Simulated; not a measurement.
**Ta2CCl2 MXene monolayer in a perpendicular field**

What dipole does a perpendicular field induce in the Ta2CCl2 MXene monolayer? A positive field points along +c.

Main program and level: unnamed code; plane-wave DFT, PBE-D3(BJ), built-in PAW.

## 1. Set-up

The cell holds 5 atoms: 2 Cl, 2 Ta and 1 C. Its edges and angles: a = 3.226 Å, b = 3.226 Å, c = 43.029 Å, α = 90.0°, β = 90.0°, γ = 120.0°. Vacuum lies along c.

## 2. Relaxing the slab

The starting cell is a guess, so the in-plane lattice and the atoms are relaxed first, with the slab cut off from its images along the normal.

The input, input.yaml:

```yaml
crystal:
  lattice:
    - [3.22608, 0.0, 0.0]
    - [-1.61304, 2.7938672346, 0.0]
    - [0.0, 0.0, 43.0291262556]
  atoms:
    - { symbol: Cl, position: [0.3333333333, 0.6666666667, 0.4299413353] }
    - { symbol: Ta, position: [0.6666666667, 0.3333333333, 0.4704171261] }
    - { symbol: C, position: [0.0, 0.0, 0.5] }
    - { symbol: Ta, position: [0.3333333333, 0.6666666667, 0.5295828739] }
    - { symbol: Cl, position: [0.6666666667, 0.3333333333, 0.5700586647] }
  periodic: [true, true, false]
kpoints:
  mp_grid: { grid: [12, 12, 1] }
hamiltonian:
  xc: pbe
  dispersion: d3bj
scf:
  occupations: { method: fermi_dirac, width: 0.05 }
  convergence: { dr2_threshold: 1.0e-09 }
relax:
  f_tol: 0.004
  max_steps: 90
  cell: {}
output:
  write_potential: true
  write_density: true
  volumetric_format: npy
```

Run with:

```sh
> dft run input.yaml --threads 2 --pin off --max-ram 3072MiB --backend cpu --events-out ev --progress --plain --runs-dir out
```

Numbers of over 12 decimals in the logs are rounded to 6 here.

The log of the run:

```text
Warning: relax.cell: scf.convergence.dr2_threshold = 1e-9 eV is looser than the 1.94603346722e-10 eV advised for a relaxation that steers and ends on the stress (1e-10 eV for each atom of the cell: 5, times the square of relax.cell.stress_2d_tol = 0.05 N/m over 16.0 Å (the atoms' height at the walk's start and 5 Å past either face), 3.119e-2 GPa, over a crystal's default 0.05). What an SCF threshold leaves in a stress goes as its square root, and in the free energy as the threshold itself, and one threshold admits the most on a small cell: [figures from the program's tests cut] Set scf.convergence.dr2_threshold to 1.94603346722e-10 eV or tighter. [rest of the remark cut]
Engine: dft, x86_64-unknown-linux-gnu
Pseudopotentials: kind: paw
Pseudopotential: Cl, paw, valence charge 7, recommended cutoff 420 eV (normal), Cl.paw
Pseudopotential: Ta, paw, valence charge 13, recommended cutoff 420 eV (normal), Ta.paw
Pseudopotential: C, paw, valence charge 4, recommended cutoff 420 eV (normal), C.paw
Functional definition: PBE
  parameter kappa = 0.804
  parameter beta = 0.066725
  exchange = pbe_x(kappa = kappa, mu = beta*pi^2/3)
  correlation = pbe_c(beta = beta)
Crystal: 5 atoms, lattice volume = 387.832 Å³
Basis set: ecut = 420 eV, 7715 PW (Γ), exchange–correlation on 48×48×576 points (8 copies of the dense FFT grid, shifted against one another)
Bands: 27, of which v1, the nominal top of the filled ones, is band 22 counted from 1 (21 counted from 0)
Symmetry: 12 space group operations
Space group: P-3m1 (ITA 164), of the structure as read, at distance tolerance 7.3e-5 Å
k-points: 19 of 144
Non-local potential: Cl, projectors of the file, l = 0: 2, l = 1: 2, l = 2: 2
Non-local potential: Ta, projectors of the file, l = 0: 3, l = 1: 2, l = 2: 2, l = 3: 1
Non-local potential: C, projectors of the file, l = 0: 2, l = 1: 2, l = 2: 1
PAW form: soft (Blöchl's): semilocal exchange-correlation on the pseudo side does not see the compensation charge
PAW one-centre angular grid: Cl, 110 points (default); XC on 64 Gauss nodes
PAW one-centre angular grid: Ta, 590 points (default); XC on 64 Gauss nodes
PAW one-centre angular grid: C, 110 points (default); XC on 64 Gauss nodes
Initial density: superposition of atomic densities (neutral atoms: chi_scale 0, normalization atom), corrected by the library's trained network
Initial wavefunctions: pseudopotential atomic-orbital guess
Functional: x = pbe(κ = 0.804, μ = 0.219515), c = pbe(β = 0.066725)
SCF iter   1: F=—  HF=-22279.736052 eV  |F-HF|=—  |Δ(HF+E_count)|=         —  Δρ=3.82e-3  dr2=5.07e-1  ethr=1.77e-3  ⟨swp⟩=14.4  Hψ=4004  notcnv=0
preconditioner: auto → LDOS  [metal: Δε(μ)=0.015 eV  Ē_g=9.067 eV  σ=0.050 eV  W_gap=0.08  n_scr=24 (ndim 8)  ℏωp=10.0 eV  f_vac=0.774  D(μ)=3.09/eV (n_scr^D=16)  β→1.0]
SCF iter   2: F=—  HF=-22279.659343 eV  |F-HF|=—  |Δ(HF+E_count)|=   7.67e-2  Δρ=1.86e-3  dr2=1.57e-2  ethr=1.15e-3  ⟨swp⟩=3.8  Hψ=994  notcnv=0  defer=1
SCF iter   3: F=—  HF=-22279.658845 eV  |F-HF|=—  |Δ(HF+E_count)|=   4.98e-4  Δρ=8.28e-4  dr2=5.88e-3  ethr=3.57e-5  ⟨swp⟩=3.9  Hψ=1454  notcnv=0  defer=1
SCF iter   4: F=—  HF=-22279.658293 eV  |F-HF|=—  |Δ(HF+E_count)|=   5.52e-4  Δρ=3.03e-4  dr2=5.87e-4  ethr=1.34e-5  ⟨swp⟩=2.8  Hψ=915  notcnv=0  defer=1
SCF iter   5: F=—  HF=-22279.658140 eV  |F-HF|=—  |Δ(HF+E_count)|=   1.53e-4  Δρ=6.55e-5  dr2=2.19e-5  ethr=1.33e-6  ⟨swp⟩=3.8  Hψ=1185  notcnv=0  defer=1
SCF iter   6: F=—  HF=-22279.658182 eV  |F-HF|=—  |Δ(HF+E_count)|=   4.17e-5  Δρ=1.83e-5  dr2=1.09e-6  ethr=4.97e-8  ⟨swp⟩=3.1  Hψ=1113  notcnv=0  defer=1
SCF iter   7: F=—  HF=-22279.658176 eV  |F-HF|=—  |Δ(HF+E_count)|=   5.98e-6  Δρ=3.51e-6  dr2=5.24e-8  ethr=2.47e-9  ⟨swp⟩=3.7  Hψ=1290  notcnv=0  defer=1
SCF iter   8: F=—  HF=-22279.658176 eV  |F-HF|=—  |Δ(HF+E_count)|=   4.58e-8  Δρ=8.77e-7  dr2=2.37e-9  ethr=1.19e-10  ⟨swp⟩=3.4  Hψ=1252  notcnv=0  defer=1
SCF iter   9: F=-22279.658176 eV  HF=-22279.658176 eV  |F-HF|=7.46e-9  |Δ(HF+E_count)|=   2.61e-8  Δρ=2.90e-7  dr2=2.69e-10  ethr=2.27e-12  ⟨swp⟩=13.5  Hψ=4863  notcnv=0
SCF 1 converged in 9 iterations: F = -22279.658176 eV  dr2 = 2.69e-10
  greatest PAW one-centre occupation: 0.999 electrons in one spin orbital (limit 2), on the Ta atom at site 3 (counted from 0), in its partial waves of l = 0
relax step   1: F+E_penalty+E_count = -22279.65817620 eV  Δ(F+E_penalty+E_count) = +0.000e0 eV  max|allowed force component| = 3.960e0 eV/Å  Δτ_max = 0.0000 Å  P = -3.425 N/m  Ω = 387.832 Å³  fix = [c, alpha, beta]  reactions: c -0.000 N/m  (9 SCF iters, accepted)
Crystal: 5 atoms, lattice volume = 386.804 Å³
Basis set: ecut = 420 eV, 7703 PW (Γ), exchange–correlation on 48×48×576 points (8 copies of the dense FFT grid, shifted against one another)
Initial density: handed on by an earlier stage of this run
Initial wavefunctions: those handed on with the density
iter 1 solved again at ethr=9.62e-4 eV; its pass at ethr=3.10e-3 eV (dr2=4.23e-1 eV) is discarded
SCF iter   1: F=—  HF=-22280.523814 eV  |F-HF|=—  |Δ(HF+E_count)|=         —  Δρ=9.63e-3  dr2=4.21e-1  ethr=9.62e-4  ⟨swp⟩=1.9  Hψ=4954  notcnv=0
preconditioner: auto → LDOS  [insulator: Δε(μ)=0.307 eV  Ē_g=9.431 eV  σ=0.050 eV  W_gap=0.66  n_scr=26 (ndim 8)  ℏωp=10.0 eV  f_vac=0.779  D(μ)=1.20/eV (n_scr^D=10)  ε∞_Penn≈2.1  β→1.0]
SCF iter   2: F=—  HF=-22280.562628 eV  |F-HF|=—  |Δ(HF+E_count)|=   3.88e-2  Δρ=8.91e-3  dr2=5.32e-1  ethr=9.58e-4  ⟨swp⟩=4.9  Hψ=1408  notcnv=0
SCF iter   3: F=—  HF=-22280.423215 eV  |F-HF|=—  |Δ(HF+E_count)|=   1.39e-1  Δρ=1.35e-3  dr2=6.69e-3  ethr=9.58e-4  ⟨swp⟩=3.9  Hψ=1318  notcnv=0  defer=2
SCF iter   4: F=—  HF=-22280.425857 eV  |F-HF|=—  |Δ(HF+E_count)|=   2.64e-3  Δρ=5.40e-4  dr2=1.26e-3  ethr=1.52e-5  ⟨swp⟩=3.2  Hψ=1252  notcnv=0  defer=2
SCF iter   5: F=—  HF=-22280.425444 eV  |F-HF|=—  |Δ(HF+E_count)|=   4.13e-4  Δρ=1.92e-4  dr2=1.08e-4  ethr=2.87e-6  ⟨swp⟩=2.5  Hψ=963  notcnv=0  defer=2
SCF iter   6: F=—  HF=-22280.425486 eV  |F-HF|=—  |Δ(HF+E_count)|=   4.21e-5  Δρ=9.00e-5  dr2=4.82e-5  ethr=2.45e-7  ⟨swp⟩=4.2  Hψ=1320  notcnv=0  defer=2
SCF iter   7: F=—  HF=-22280.425499 eV  |F-HF|=—  |Δ(HF+E_count)|=   1.29e-5  Δρ=2.87e-5  dr2=2.69e-6  ethr=1.10e-7  ⟨swp⟩=3.2  Hψ=975  notcnv=0  defer=2
SCF iter   8: F=—  HF=-22280.425494 eV  |F-HF|=—  |Δ(HF+E_count)|=   5.09e-6  Δρ=6.73e-6  dr2=1.30e-7  ethr=6.10e-9  ⟨swp⟩=3.4  Hψ=1252  notcnv=0  defer=2
SCF iter   9: F=—  HF=-22280.425494 eV  |F-HF|=—  |Δ(HF+E_count)|=   1.94e-7  Δρ=1.58e-6  dr2=5.15e-9  ethr=2.95e-10  ⟨swp⟩=3.6  Hψ=1238  notcnv=0  defer=2
[...]
iter 1 solved again at ethr=1.22e-4 eV; its pass at ethr=3.10e-3 eV (dr2=5.35e-2 eV) is discarded
SCF iter   1: F=—  HF=-22280.537859 eV  |F-HF|=—  |Δ(HF+E_count)|=         —  Δρ=3.30e-3  dr2=5.68e-2  ethr=1.22e-4  ⟨swp⟩=3.4  Hψ=5074  notcnv=0
preconditioner: auto → LDOS  [insulator: Δε(μ)=0.301 eV  Ē_g=9.333 eV  σ=0.050 eV  W_gap=0.67  n_scr=24 (ndim 8)  ℏωp=9.8 eV  f_vac=0.785  D(μ)=1.27/eV (n_scr^D=10)  ε∞_Penn≈2.1  β→1.0]
SCF iter   2: F=—  HF=-22280.539149 eV  |F-HF|=—  |Δ(HF+E_count)|=   1.29e-3  Δρ=3.05e-3  dr2=5.61e-2  ethr=1.22e-4  ⟨swp⟩=4.4  Hψ=1184  notcnv=0
SCF iter   3: F=—  HF=-22280.524902 eV  |F-HF|=—  |Δ(HF+E_count)|=   1.42e-2  Δρ=3.97e-4  dr2=8.40e-4  ethr=1.22e-4  ⟨swp⟩=3.2  Hψ=1067  notcnv=0
SCF iter   4: F=—  HF=-22280.524772 eV  |F-HF|=—  |Δ(HF+E_count)|=   1.30e-4  Δρ=6.97e-5  dr2=1.14e-5  ethr=1.91e-6  ⟨swp⟩=3.5  Hψ=1303  notcnv=0
SCF iter   5: F=—  HF=-22280.524783 eV  |F-HF|=—  |Δ(HF+E_count)|=   1.12e-5  Δρ=2.50e-5  dr2=3.07e-6  ethr=2.58e-8  ⟨swp⟩=3.7  Hψ=1296  notcnv=0
SCF iter   6: F=—  HF=-22280.524773 eV  |F-HF|=—  |Δ(HF+E_count)|=   1.00e-5  Δρ=7.16e-6  dr2=1.95e-7  ethr=6.98e-9  ⟨swp⟩=3.5  Hψ=1137  notcnv=0
SCF iter   7: F=—  HF=-22280.524774 eV  |F-HF|=—  |Δ(HF+E_count)|=   5.35e-7  Δρ=2.04e-6  dr2=1.02e-8  ethr=4.44e-10  ⟨swp⟩=3.1  Hψ=1115  notcnv=0
SCF iter   8: F=—  HF=-22280.524774 eV  |F-HF|=—  |Δ(HF+E_count)|=   1.05e-7  Δρ=6.18e-7  dr2=1.14e-9  ethr=2.27e-12  ⟨swp⟩=14.4  Hψ=5084  notcnv=0
SCF iter   9: F=-22280.524774 eV  HF=-22280.524774 eV  |F-HF|=2.14e-9  |Δ(HF+E_count)|=   1.89e-8  Δρ=2.15e-7  dr2=1.92e-10  ethr=2.27e-12  ⟨swp⟩=12.3  Hψ=4287  notcnv=0
SCF 3 converged in 9 iterations: F = -22280.524774 eV  dr2 = 1.92e-10
relax step   3: F+E_penalty+E_count = -22280.52477390 eV  Δ(F+E_penalty+E_count) = -9.928e-2 eV  max|allowed force component| = 7.103e-2 eV/Å  Δτ_max = 0.1027 Å  P = -0.115 N/m  Ω = 403.406 Å³  energy of the carried Pulay correction = -1.885e-3 eV  fix = [c, alpha, beta]  reactions: c -0.000 N/m  (9 SCF iters, accepted)
[...]
relax step   4: F+E_penalty+E_count = -22280.52567719 eV  Δ(F+E_penalty+E_count) = -9.033e-4 eV  max|allowed force component| = 4.958e-2 eV/Å  Δτ_max = 0.0138 Å  P = -0.049 N/m  Ω = 402.065 Å³  energy of the carried Pulay correction = -1.726e-3 eV  fix = [c, alpha, beta]  reactions: c -0.000 N/m  (7 SCF iters, accepted)
[...]
relax step   5: F+E_penalty+E_count = -22280.52573601 eV  Δ(F+E_penalty+E_count) = -5.882e-5 eV  max|allowed force component| = 4.862e-3 eV/Å  Δτ_max = 0.0020 Å  P = -0.000 N/m  Ω = 402.264 Å³  energy of the carried Pulay correction = -1.750e-3 eV  fix = [c, alpha, beta]  reactions: c -0.000 N/m  (6 SCF iters, accepted)
[...]
relax step   6: F+E_penalty+E_count = -22280.52573855 eV  Δ(F+E_penalty+E_count) = -2.542e-6 eV  max|allowed force component| = 2.954e-5 eV/Å  Δτ_max = 0.0001 Å  P = -0.000 N/m  Ω = 402.249 Å³  energy of the carried Pulay correction = -1.748e-3 eV  fix = [c, alpha, beta]  reactions: c -0.000 N/m  (4 SCF iters, accepted)
Initial wavefunctions: pseudopotential atomic-orbital guess (no wavefunctions were taken with the density)
iter 1 solved again at ethr=7.36e-8 eV; its pass at ethr=3.10e-3 eV (dr2=3.24e-5 eV) is discarded
SCF iter   1: F=—  HF=-22280.526091 eV  |F-HF|=—  |Δ(HF+E_count)|=         —  Δρ=1.00e-4  dr2=2.30e-6  ethr=7.36e-8  ⟨swp⟩=7.1  Hψ=6868  notcnv=0
SCF iter   2: F=—  HF=-22280.528001 eV  |F-HF|=—  |Δ(HF+E_count)|=   1.91e-3  Δρ=1.41e-5  dr2=1.04e-6  ethr=5.22e-9  ⟨swp⟩=4.4  Hψ=1418  notcnv=0
SCF iter   3: F=—  HF=-22280.527990 eV  |F-HF|=—  |Δ(HF+E_count)|=   1.10e-5  Δρ=7.35e-6  dr2=2.87e-7  ethr=2.35e-9  ⟨swp⟩=2.9  Hψ=847  notcnv=0
SCF iter   4: F=—  HF=-22280.527998 eV  |F-HF|=—  |Δ(HF+E_count)|=   8.69e-6  Δρ=2.30e-6  dr2=2.66e-8  ethr=6.52e-10  ⟨swp⟩=2.8  Hψ=940  notcnv=0
SCF iter   5: F=—  HF=-22280.528000 eV  |F-HF|=—  |Δ(HF+E_count)|=   1.88e-6  Δρ=5.21e-7  dr2=1.40e-9  ethr=6.05e-11  ⟨swp⟩=3.1  Hψ=996  notcnv=0
SCF iter   6: F=-22280.528000 eV  HF=-22280.528000 eV  |F-HF|=5.92e-9  |Δ(HF+E_count)|=   2.12e-7  Δρ=9.40e-8  dr2=3.90e-11  ethr=2.27e-12  ⟨swp⟩=17.7  Hψ=5090  notcnv=0
SCF 7 converged in 6 iterations: F = -22280.528000 eV  dr2 = 3.90e-11
relax step   7: F+E_penalty+E_count = -22280.52800041 eV  Δ(F+E_penalty+E_count) = -2.262e-3 eV  max|allowed force component| = 2.960e-4 eV/Å  Δτ_max = 0.0000 Å  P = +0.041 N/m  Ω = 402.249 Å³  fix = [c, alpha, beta]  reactions: c +0.000 N/m  stress off target by 4.08e-2 N/m on what of the cell is left free  SCF on the basis re-selected at this cell (its energy is not comparable with the rows above)  (6 SCF iters)
basis re-selected at this cell: Δ(F+E_penalty+E_count) = -2.262e-3 eV, ΔP = +0.041 N/m vs the last step (what re-selecting the basis moved, of the pressure what is left beyond the Pulay correction that the steps carried, after the strain that the cell walked since its last selection, with what the two solves' SCF thresholds leave and, on support functions, any second-order correction that the steps lacked; it is no m [...]
SCF converged after 6 iterations
Free energy (F): -22280.528000 eV
Harris-Foulkes:  -22280.528000 eV  (|F-HF|=5.92e-9)
Internal energy: -22280.518158 eV  (E = F + TS)
E sigma→0 (E₀):  -22280.523079 eV
Entropy (-TS):   -0.009842 eV (-1.968 meV/atom)
Fermi energy:    -3.598009 eV
--- Per-component energies (eV) ---
  E_band       = -1074.424240
  E_kinetic    = 1149.655480
  E_local      = -162611.391147  (includes V_loc(G=0)·N_el)
  E_nonlocal   = 113.655371
  E_hartree    = 80608.180822
  E_xc         = -701.757981
  E_vxc        = -715.230107  (∫ρ·V_xc dr)
  E_paw        = -18211.712688  (= ΣΔE_a)
  E_vpaw       = -227.475527  (= ΣTr[D̂ρ^β])
  E_aug_tail   = 0.000466  (compensation charges beyond the density's cutoff)
  E_ewald      = 77374.405146
  E_disp       = -1.553628  (pairwise vdW)
  E_smearing   = -0.009842  (= −TS)
  E_closure    = 0.000000  (closes the sum)
  Σ components = -22280.528000   (vs F -22280.528000, Δ=0.00e0)
--- Forces (eV/Å), atoms counted from 1 ---
  atom   1  Cl     0.00000000     0.00000000     0.00020781
  atom   2  Ta    -0.00000000    -0.00000000     0.00029600
  atom   3  C     -0.00000000     0.00000000     0.00000000
  atom   4  Ta     0.00000000     0.00000000    -0.00029600
  atom   5  Cl    -0.00000000    -0.00000000    -0.00020781
  max |Σ_I F_I| component: 4.63e-17 eV/Å
--- 2D stress c σ (N/m, compression-positive) ---
        0.040800       0.000000      -0.000000
        0.000000       0.040800       0.000000
       -0.000000       0.000000       0.000000
  P = ½ c Tr σ = 0.0408 N/m
--- Band table (eV; the first three rows and the last of 19) ---
  k-point 0: bands = [... 18 lower, -7.3211, -7.3211, -5.4235, -5.4235, -4.0681, -2.4862, -2.4862, -2.4197, ... 1 higher]
  k-point 1: bands = [... 18 lower, -7.7805, -7.4731, -5.5669, -5.2369, -4.0424, -2.7899, -2.4664, -1.9647, ... 1 higher]
  k-point 2: bands = [... 18 lower, -8.3245, -7.7591, -6.0334, -4.7742, -3.9837, -3.0037, -2.3730, -1.8679, ... 1 higher]
  k-point 18: bands = [... 18 lower, -9.2450, -8.2137, -4.6508, -4.3181, -4.3181, -1.8787, -1.4582, -1.4582, ... 1 higher]
  the weakly bound empty levels are not read free of the cell's end (no_gap_told)
--- Relaxed structure (6 steps of the walk, 6 accepted, 1 SCFs on fresh bases) ---
  F+E_penalty+E_count = -22280.52800041 eV   max|allowed force component| = 2.960e-4 eV/Å   (the final SCF, on the basis selected at the relaxed cell)
  cell:  # Å, volume = 402.2485 Å³
    - [3.285494, 0.0, 0]
    - [-1.642747, 2.845321, 0]
    - [0, 0, 43.0291262556]
  atoms:
    - { symbol: Cl, position: [0.333333, 0.666667, 0.432922] }
    - { symbol: Ta, position: [0.666667, 0.333333, 0.475046] }
    - { symbol: C, position: [0, 0, 0.5] }
    - { symbol: Ta, position: [0.333333, 0.666667, 0.524954] }
    - { symbol: Cl, position: [0.666667, 0.333333, 0.567078] }
```

Wall time 2.5 min (2 threads of Intel Xeon at 2.50GHz (Skylake/Cascade Lake), shared host); peak memory 0.72 GiB; 3.4 min of CPU time.

The steps of the relaxation:

```tsv
step	energy less that of the first step (eV)	largest force component (eV/Å)	volume (Å³)
1	0.0000	3.9603	387.83
2	-0.7673	1.2110	386.80
3	-0.8666	0.0710	403.41
4	-0.8675	0.0496	402.06
5	-0.8676	0.0049	402.26
6	-0.8676	0.0000	402.25
7*	-0.8698	0.0003	402.25
```

Relaxation steps marked * repeat the geometry before them on a plane-wave basis chosen anew for their cell, so energy and pressure can jump there.

The run keeps the 12 symmetry operations that it works with, so distortions that break them were not tested.

```tsv
cell as run	before	after	change
a (Å)	3.226	3.285	+1.8 %
b (Å)	3.226	3.285	+1.8 %
```

The atoms that moved most (Å, along periodic axes as changes of fractional coordinates times the final cell, across vacuum about the mean position):

```tsv
atom	dx	dy	dz	length
Ta2	0.000	0.000	0.199	0.199
Ta4	0.000	0.000	-0.199	0.199
Cl1	0.000	0.000	0.128	0.128
Cl5	0.000	0.000	-0.128	0.128
```

The relaxed structure:

```xyz
5
Lattice="3.2855 0.0000 0.0000 -1.6427 2.8453 0.0000 0.0000 0.0000 43.0291" Properties=species:S:1:pos:R:3
Cl    0.0000    1.8969   18.6283
Ta    1.6427    0.9484   20.4408
C     0.0000    0.0000   21.5146
Ta    0.0000    1.8969   22.5883
Cl    1.6427    0.9484   24.4009
```

This step gave:

- energy at zero smearing: -22280.5231 eV

The lattice constant a goes from 3.226 to 3.285 Å.

[end of part 1 of 2]

[Logs are printed without paths, hosts, clocks, repeated set-up lines and the standing remarks that a program may print on its own settings, such as how far it seeks lower states.]

[Hosts, paths, dates, database ids (printed as entryN), source tags and the programs' standing remarks are cut or masked in the printed files.]

[Maps of the electrostatic potential energy from the program leave out the sawtooth potential of an applied field or a dipole correction, so their vacuum need not be flat; planar profiles and work functions include it.]
